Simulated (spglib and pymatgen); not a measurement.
The cell below is in an arbitrary setting: basis, origin, orientation and order of atoms are not standard.

```
Ba2SrTeO6
1.0
    0.00000     0.00000    14.89983
   -3.09447     1.78659     4.96661
   -3.09447    -1.78659     9.93322
Ba O Sr Te
2 6 1 1
Direct
  0.29212   0.78846   0.24327
  0.79624   0.78846   0.24327
  0.31784   0.17752   0.75211
  0.26168   0.68636   0.85421
  0.87262   0.27962   0.14117
  0.21574   0.29730   0.34537
  0.82668   0.89056   0.63233
  0.77052   0.39940   0.73443
  0.54418   0.78846   0.24327
  0.04418   0.78846   0.24327
```

Q: Determine the space group and list the independent atoms.

A: Trigonal, point group -3, Pearson symbol hR10; the primitive cell holds 10 atoms. Sites, in one of the equivalent choices of origin:

Space group R-3, hexagonal axes (No. 148); a = b = 6.189 Å, c = 14.900 Å, α = β = 90.00°, γ = 120.00°

| atom | site | symmetry | x | y | z |
|---|---|---|---|---|---|
| Ba | 6c | 3. | 0.0000 | 0.0000 | 0.2521 |
| Sr | 3a | -3. | 0.0000 | 0.0000 | 0.0000 |
| Te | 3b | -3. | 0.0000 | 0.0000 | 0.5000 |
| O | 18f | 1 | 0.1356 | 0.3733 | 0.0908 |

The structure is the DFT-relaxed one (GGA, GGA+U or r2SCAN) of Materials Project entry mp-13356. (spglib and pymatgen; tolerance 0.01 Å.)
